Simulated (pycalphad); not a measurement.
Source of the numbers: pycalphad with the COST 507 light-alloy database (1999); pressure 1 atm. The data set is of 1999 and partly superseded. Kinetics are ignored, which matters at the lower temperatures.

**Question.** How does the equilibrium phase assembly of Al-5.725Li (wt.%) change on cooling from 1100 K to 350 K?

**Answer.** 
| T (K) | phases above | phases below |
|---|---|---|
| 900.6 | LIQUID | FCC_A1 + LIQUID |
| 868.8 | FCC_A1 + LIQUID | ALLI + FCC_A1 |
Changes were sought between steps of 25 K, so a narrower field can be missed.

Database names, with the compositions (at.%) that they take in these runs: ALLI: Al 52-54 Li 46-48. FCC_A1 is fcc.
